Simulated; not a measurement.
# Decaying states in the gap of Ba2TeSe

A new crystal, Ba2TeSe: structure, gap and complex bands. It is built by putting Te for S, Ba for Sr in the Sr2SeS structure of space group R-3m, with the volume rescaled by atomic radii. The parent structure comes from the Materials Project.

Method: PBEsol DFT, plane waves, PAW files, in the first sound run; inputs show where later runs differ.

Most raw output is cut from this account.

The structure was built from a prototype and need not be the compound's stable phase.

## Step 1: The structure

The structure is trigonal, space group R-3m (No. 166). The conventional cell has a = 4.653 Å, b = 4.653 Å, c = 22.823 Å, α = 90.00°, β = 90.00°, γ = 120.00°. Nearest to Ba lie 3 Te at 3.25 Å and 3 Se at 3.33 Å. Nearest to Se lie 6 Ba at 3.33 Å. Te has 6 Ba at 3.25 Å nearest. It derives from Sr2SeS. Te for S, Ba for Sr in the Sr2SeS structure of space group R-3m. Farther neighbours and most contacts between anions are not listed.

## Step 2: Relaxing the new crystal

The substituted atoms don't fit the parent's cell, so cell and atoms relax together. A small smearing keeps the run stable in case the gap closes on the way.

input.yaml

```yaml
crystal:
  lattice:
    - [2.3265969217, 1.343261359, 7.607558126]
    - [-2.3265969217, 1.343261359, 7.607558126]
    - [0.0, -2.686522718, 7.607558126]
  atoms:
    - { symbol: Ba, position: [0.24718407, 0.24718407, 0.24718407] }
    - { symbol: Ba, position: [0.75281593, 0.75281593, 0.75281593] }
    - { symbol: Se, position: [0.0, 0.0, 0.0] }
    - { symbol: Te, position: [0.5, 0.5, 0.5] }
kpoints:
  mp_grid: { grid: [6, 6, 6] }
scf:
  occupations: { method: gaussian, width: 0.03 }
hamiltonian:
  xc: pbesol
output:
  forces: true
  stress: true
relax:
  f_tol: 0.02
  max_steps: 60
  cell: {}
```

Command:

```
$ dft run input.yaml --threads 2 --pin off --max-ram 4096MiB --backend cpu --events-out ev --progress --plain --runs-dir out
```

Elapsed: 19 s, on 2 threads of Arm Neoverse V2, shared host; peak memory 0.5 GiB.

The steps of the relaxation:

```
step  energy less that of the first step (eV)  largest force component (eV/Å)  pressure (GPa)  volume (Å³)
   1                                   0.0000                          1.5827            3.78       142.65
   2                                  -0.3676                          0.1219            0.96       149.38
   3                                  -0.3789                          0.0305            0.40       151.59
   4                                  -0.3811                          0.0056           -0.01       153.30
  5*                                  -0.3816                          0.0057           -0.01       153.30
```

Relaxation steps marked * repeat the geometry before them on a plane-wave basis chosen anew for their cell, so energy and pressure can jump there.

The run keeps the 12 symmetry operations that it works with, so distortions that break them were not tested.

```
conventional cell, symmetrised  before   after  change
                         a (Å)   4.653   4.761  +2.3 %
                         b (Å)   4.653   4.761  +2.3 %
                         c (Å)  22.823  23.433  +2.7 %
              volume (Å³/atom)   35.66   38.33  +7.5 %
```

The atoms that moved most (Å, as changes of fractional coordinates times the final cell):

```
atom     dx     dy      dz  length
 Ba1  0.000  0.000   0.183   0.183
 Ba2  0.000  0.000  -0.183   0.183
```

This step gave:

```
free energy  : -24058.6254 eV
Fermi energy : 7.443 eV
pressure     : -0.008731 GPa
```

The largest force component on a free atom ends at 0.0057 eV/Å.

## Step 3: Band edges

The energy window and the wavevectors of the next steps follow from the band edges, so these are searched first, off the mesh as well.

input.yaml

```yaml
crystal:
  lattice:
    - [2.3802810501, 1.374255905, 7.8110101532]
    - [-2.3802810501, 1.374255905, 7.8110101532]
    - [0.0, -2.7485118101, 7.8110101532]
  atoms:
    - { symbol: Ba, position: [0.2549779993, 0.2549779993, 0.2549779993] }
    - { symbol: Ba, position: [0.7450220007, 0.7450220007, 0.7450220007] }
    - { symbol: Se, position: [0.0, 0.0, 0.0] }
    - { symbol: Te, position: [0.5, 0.5, 0.5] }
kpoints:
  mp_grid: { grid: [6, 6, 6] }
  band_path: { path: [VBM, CBM], npoints: 30 }
scf:
  occupations: { method: fixed }
hamiltonian:
  xc: pbesol
output:
  eigenvalues: true
  write_potential: true
  write_density: true
  volumetric_format: npy
  elf: true
```

It took 14 s on 2 threads; peak memory 0.47 GiB.

This step gave:

```yaml
fermi_energy: 6.686 eV
gap_on_the_k_mesh: 1.513 eV
gap_on_path: 1.513 eV, by band count; negative where bands overlap
direct_gap_on_path: 1.828 eV
edge_places_on_path: 0, 0.8078 1/A along the path
```

The electronic bands at the labelled points (eV, zero at the Fermi level (highest filled level under fixed occupations); v1 is the highest filled band, c1 the lowest empty one):

```
  point     v4     v3     v2     v1    c1    c2    c3    c4
    VBM  -1.33  -0.14   0.00   0.00  2.79  3.10  3.10  3.11
halfway  -1.11  -0.99  -0.78  -0.49  2.69  3.25  3.86  3.87
    CBM  -1.27  -1.03  -0.41  -0.31  1.51  4.30  4.88  4.96
```

Electrostatic potential energy in the ac plane of the conventional cell at fractional y = 0.000, with atoms of Ba and Se and Te within 0.2 Å of it. With pseudopotentials it is smooth inside the atoms' cores, unlike the true potential.

Ten even steps from '0' (-28 eV) to '9' (11 eV), each cell a mean:
```
55689999999755
99999888889999
99999988899999
99999999999999
88899999999988
01368999997410
00268999997410
78899999999987
99999999999999
99999888889999
88999988899998
87579999998668
77589999999667
99999888899999
99999888899999
99999999999999
66899999999876
00268999997300
12478999998531
89999999999998
99999999999999
99999888899999
99999888899999
65589999999755
```
Columns run along a (4.8 Å; values clipped at the 3rd and 97th percentile), rows up along c (23.4 Å), edges of the conventional cell, whose origin can differ from the input's. Atoms in or near the plane, at fractional coordinates: Ba at (0.00, 0.25), Ba at (0.00, 0.75), Se at (0.00, 0.00), Te at (0.00, 0.50).

Valence density in the ac plane of the conventional cell at fractional y = 0.000, with atoms of Ba and Se and Te within 0.2 Å of it. It is the smooth field of the valence electrons, not physical close to the nuclei.

Values in e/Å³, 24 rows by 14 columns, each cell a mean:
```
 9  3  1  0  0  0  0  0  0  0  0  0  1  6
 0  0  0  0  0  0  0  0  0  0  0  0  0  0
 0  0  0  0  0  0  0  0  0  0  0  0  0  0
 0  0  0  0  0  0  0  0  0  0  0  0  0  0
 0  0  0  0  0  0  0  0  0  0  0  0  0  0
 1  1  1  0  0  0  0  0  0  0  0  1  1  1
 1  1  1  0  0  0  0  0  0  0  0  1  1  1
 0  0  0  0  0  0  0  0  0  0  0  0  0  0
 0  0  0  0  0  0  0  0  0  0  0  0  0  0
 0  0  0  0  0  0  0  0  0  0  0  0  0  0
 0  0  0  0  0  0  0  0  0  0  0  0  0  0
 9  4  1  0  0  0  0  0  0  0  0  1  2  7
 6  3  1  0  0  0  0  0  0  0  0  1  2  5
 0  0  0  0  0  0  0  0  0  0  0  0  0  0
 0  0  0  0  0  0  0  0  0  0  0  0  0  0
 0  0  0  0  0  0  0  0  0  0  0  0  0  0
 0  0  0  0  0  0  0  0  0  0  0  0  0  0
 1  1  1  0  0  0  0  0  0  0  0  1  1  1
 1  1  1  0  0  0  0  0  0  0  0  0  1  1
 0  0  0  0  0  0  0  0  0  0  0  0  0  0
 0  0  0  0  0  0  0  0  0  0  0  0  0  0
 0  0  0  0  0  0  0  0  0  0  0  0  0  0
 0  0  0  0  0  0  0  0  0  0  0  0  0  0
16  5  1  0  0  0  0  0  0  0  0  1  2 11
```
Columns run along a (4.8 Å), rows up along c (23.4 Å), edges of the conventional cell, whose origin can differ from the input's. Atoms in or near the plane, at fractional coordinates: Ba at (0.00, 0.25), Ba at (0.00, 0.75), Se at (0.00, 0.00), Te at (0.00, 0.50).

ELF in the ac plane of the conventional cell at fractional y = 0.000, with atoms of Ba and Se and Te within 0.2 Å of it. It is the smooth field of the valence electrons, not physical close to the nuclei.

Ten even steps from '_' (0.02) to '@' (0.82), each cell a mean:
```
##%%@@%%++::____..--##@@@@##
****==..__..::--::__..--++**
________....::::....________
____..==**########**++::____
--::..::==##%%%%##++--..::--
++%%@@**....::::....==%%@@**
++##@@**::..::::....==%%@@**
==--::..--**##%%##++::..::==
______::--========--::..____
::..______..::::::______....
####**==............--++####
::--++####==..__::**%%##==::
--==**##**--____..++####++--
####++--....::::....::==**##
..________..::::..________..
______::==++++++++==--..____
**++--..::++####**==::::==++
--##@@##::__........++@@%%==
##%%%%++..::--==::..--##%%##
::....::++##%%%%%%**==......
____..--++********++==::____
__________..::::....________
%%##++::....::::......==**##
++##@@%%**::____..==##@@%%**
```
Columns run along a (4.8 Å), rows up along c (23.4 Å), edges of the conventional cell, whose origin can differ from the input's. Atoms in or near the plane, at fractional coordinates: Ba at (0.00, 0.25), Ba at (0.00, 0.75), Se at (0.00, 0.00), Te at (0.00, 0.50).

The searched edges give 1.51 eV, as on the mesh.

## Step 4: Decaying states in the gap

This step: PBEsol DFT, plane waves, PAW files; complex bands by layer matching along the plane's normal.

The same crystal is laid in a cell whose first two vectors span the (001) plane (indices of the standard conventional cell, whose axes can be ordered otherwise than in the bulk input). At fixed energy and wavevector in the plane the solver finds all kz, real and complex. A few wavevectors are listed, (0, 0), (0, -0.5) and (0.5, 0) in units of the plane's reciprocal vectors; the slowest state needn't be among them.

input.yaml

```yaml
crystal:
  lattice:
    - [4.7605621, 0.0, 0.0]
    - [2.38028105, 4.122767715, 0.0]
    - [2.38028105, 1.374255905, 7.811010153]
  atoms:
    - { symbol: Ba, position: [0.7450220007, 0.7450220007, 0.7649339979] }
    - { symbol: Ba, position: [0.2549779993, 0.2549779993, 0.2350660021] }
    - { symbol: Se, position: [0.0, 0.0, 0.0] }
    - { symbol: Te, position: [0.5, 0.5, 0.5] }
kpoints:
  mp_grid: { grid: [6, 6, 6] }
scf:
  occupations: { method: fixed }
hamiltonian:
  xc: pbesol
output:
  eigenvalues: true
  transmission:
    leads: [[0, 0]]
    kpoints: [[0.0, 0.0], [0.0, -0.5], [0.5, 0.0]]
    e_range: [-1.0, 2.51]
    de: 0.09
```

It took 27 s on 2 threads; peak memory 0.57 GiB.

Numbers from this step:

```yaml
level_to_which_the_leads_are_filled: 0.7567 eV from the Fermi level
decay_constant_at_the_filling_level_zone_centre: 0.1906 Å⁻¹
decay_constant_at_the_filling_level_slowest_listed_point: 0.1906 Å⁻¹
```

K parallel (0, 0); values up to 1.5 1/Å, a degenerate pair printed once or twice; energies at which all values exceed this have no row. Table of Im kz of the slowest decaying states by energy, zero at the highest filled level on the SCF mesh:

```
energy (eV)  decay 1 (Å⁻¹)  decay 2 (Å⁻¹)  decay 3 (Å⁻¹)  decay 4 (Å⁻¹)
      -1.00          0.133          0.795          0.895              -
      -0.82          0.164          0.780          0.878              -
      -0.73          0.161          0.773          0.869              -
      -0.55          0.126          0.758          0.850              -
      -0.46         0.0831          0.750          0.841              -
      -0.28          0.735          0.822              -              -
      -0.19          0.727          0.812              -              -
      -0.01         0.0882          0.710          0.792              -
       0.08          0.112          0.115          0.702          0.781
       0.26          0.144          0.194          0.684          0.760
       0.44          0.166          0.237          0.667          0.738
       0.53          0.174          0.253          0.657          0.726
       0.71          0.186          0.277          0.638          0.703
       0.80          0.191          0.286          0.629          0.691
       0.98          0.197          0.300          0.608          0.666
       1.07          0.199          0.305          0.598          0.653
       1.25          0.200          0.312          0.576          0.626
       1.43          0.199          0.316          0.553          0.597
       1.52          0.197          0.316          0.541          0.583
       1.70          0.191          0.315          0.516          0.552
       1.79          0.187          0.314          0.503          0.536
       1.97          0.177          0.309          0.475          0.502
       2.06          0.170          0.305          0.460          0.484
       2.24          0.153          0.295          0.427          0.446
       2.33          0.142          0.289          0.410          0.425
       2.51          0.115          0.272          0.370          0.383
```

K parallel (0, -0.5); values up to 1.5 1/Å, a degenerate pair printed once or twice; energies at which all values exceed this have no row. Table of Im kz of the slowest decaying states by energy, zero at the highest filled level on the SCF mesh:

```
energy (eV)  decay 1 (Å⁻¹)  decay 2 (Å⁻¹)  decay 3 (Å⁻¹)  decay 4 (Å⁻¹)
      -1.00         0.0717          0.104          0.134          0.777
      -0.82          0.156          0.282          0.771           1.01
      -0.73          0.141          0.331          0.768           1.00
      -0.55          0.395          0.763          0.991           1.29
      -0.46          0.415          0.761          0.986           1.28
      -0.28          0.102          0.115          0.442          0.756
      -0.19          0.145          0.185          0.451          0.753
      -0.01          0.184          0.272          0.460          0.748
       0.08          0.197          0.302          0.462          0.745
       0.26          0.215          0.346          0.463          0.739
       0.44          0.224          0.379          0.460          0.732
       0.53          0.226          0.393          0.458          0.729
       0.71          0.223          0.415          0.453          0.721
       0.80          0.218          0.424          0.450          0.717
       0.98          0.202          0.440          0.445          0.708
       1.07          0.189          0.443          0.446          0.704
       1.25          0.153          0.439          0.456          0.695
       1.43         0.0900          0.435          0.463          0.685
       1.52          0.433          0.466          0.680          0.860
       1.70          0.430          0.469          0.670          0.845
       1.79          0.429          0.470          0.665          0.837
       1.97          0.425          0.471          0.655          0.819
       2.06          0.424          0.470          0.649          0.810
       2.24          0.420          0.467          0.639          0.791
       2.33          0.417          0.465          0.633          0.781
       2.51          0.412          0.460          0.623          0.760
```

K parallel (0, -0.5). Re kz of states that move upwards against energy, zero at the highest filled level on the SCF mesh:

```
energy (eV)  channel 1 (Å⁻¹)  channel 2 (Å⁻¹)
      -1.00                -                -
      -0.82            0.269                -
      -0.64            0.360                -
      -0.46           -0.343            0.305
      -0.37           -0.402                -
      -0.19                -                -
      -0.01                -                -
       0.17                -                -
       0.35                -                -
       0.53                -                -
       0.71                -                -
       0.80                -                -
       0.98                -                -
       1.16                -                -
       1.34                -                -
       1.52           -0.242                -
       1.70           -0.126                -
       1.88          -0.0640                -
       1.97          -0.0374                -
       2.15           0.0108                -
       2.33           0.0551                -
       2.51           0.0994                -
```

K parallel (0.5, 0); values up to 1.5 1/Å, a degenerate pair printed once or twice; energies at which all values exceed this have no row. Im kz of the slowest decaying states against energy, zero at the highest filled level on the SCF mesh:

```
energy (eV)  decay 1 (Å⁻¹)  decay 2 (Å⁻¹)  decay 3 (Å⁻¹)  decay 4 (Å⁻¹)
      -1.00         0.0717          0.104          0.134          0.777
      -0.82          0.156          0.282          0.771           1.01
      -0.73          0.141          0.331          0.768           1.00
      -0.55          0.395          0.763          0.991           1.29
      -0.46          0.415          0.761          0.986           1.28
      -0.28          0.102          0.115          0.442          0.756
      -0.19          0.145          0.185          0.451          0.753
      -0.01          0.184          0.272          0.460          0.748
       0.08          0.197          0.302          0.462          0.745
       0.26          0.215          0.346          0.463          0.739
       0.44          0.224          0.379          0.460          0.732
       0.53          0.226          0.393          0.458          0.729
       0.71          0.223          0.415          0.453          0.721
       0.80          0.218          0.424          0.450          0.717
       0.98          0.202          0.440          0.445          0.708
       1.07          0.189          0.443          0.446          0.704
       1.25          0.153          0.439          0.456          0.695
       1.43         0.0900          0.435          0.463          0.685
       1.52          0.433          0.466          0.680          0.860
       1.70          0.430          0.469          0.670          0.845
       1.79          0.429          0.470          0.665          0.837
       1.97          0.425          0.471          0.655          0.819
       2.06          0.424          0.470          0.649          0.810
       2.24          0.420          0.467          0.639          0.791
       2.33          0.417          0.465          0.633          0.781
       2.51          0.412          0.460          0.623          0.760
```

[end of part 1 of 2]

[Logs are printed without paths, hosts, clocks, repeated set-up lines and the standing remarks that a program may print on its own settings, such as how far it seeks lower states.]

[Hosts, paths, dates, database ids (printed as entryN), source tags and the programs' standing remarks are cut or masked in the printed files.]

[New means built here by substitution; the compound itself may be known and measured.]
